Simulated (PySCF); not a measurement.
Gas-phase reaction: CHClF2 + 5 CH2Cl + HF → 3 CHCl2F + 3 CH3

Computed with PySCF (xtb for GFN2) and rigid-rotor harmonic-oscillator thermochemistry at 1 bar. † marks an energy on the PBE0/def2-TZVP geometry and frequencies; other levels use their own. MP2 and CCSD(T) freeze the core. Open shells (unrestricted): CH2Cl (multiplicity 2), CH3 (multiplicity 2); the rest are closed-shell singlets. GFN2 has no spin-polarisation term. CH2Cl: computed as isolated molecules; such fragments, hydroxides, amides, oligomers or adducts are transient or little studied in the gas. MP2 isn't extrapolated to the basis-set limit; its ΔH°(298 K) is -278.5 kJ in def2-SVP and -261.3 kJ in def2-TZVPP. CCSD(T) isn't extrapolated to the basis-set limit; its ΔH°(298 K) is -252.4 kJ in def2-SVP and -230.9 kJ in def2-TZVPP. The harmonic model lacks anharmonicity and excited electronic states, which grow with temperature; levels with a mode under 35 cm⁻¹ are left out.

ΔH° and ΔS° at 298 K: CCSD(T)/def2-SVP† -252 kJ, -224 J/K; CCSD(T)/def2-TZVPP† -231 kJ, -224 J/K; GFN2-xTB -280 kJ, -240 J/K; M06-2X/def2-TZVP† -246 kJ, -224 J/K; MP2/def2-TZVPP† -261 kJ, -224 J/K.

Q: With the heat capacities included, give log10 K (1 bar) at 500, 600, 1200, 1600, 2500 K from CCSD(T)/def2-SVP†, CCSD(T)/def2-TZVPP†, GFN2-xTB, M06-2X/def2-TZVP†, MP2/def2-TZVPP†.

A: 
| T (K) | CCSD(T)/def2-SVP† | CCSD(T)/def2-TZVPP† | GFN2-xTB | M06-2X/def2-TZVP† | MP2/def2-TZVPP† |
|---|---|---|---|---|---|
| 500 | 14.6 | 12.4 | 16.7 | 13.9 | 15.6 |
| 600 | 10.2 | 8.3 | 11.9 | 9.6 | 11.0 |
| 1200 | -0.8 | -1.7 | -0.3 | -1.1 | -0.4 |
| 1600 | -3.5 | -4.2 | -3.3 | -3.7 | -3.2 |
| 2500 | -6.3 | -6.8 | -6.4 | -6.5 | -6.1 |
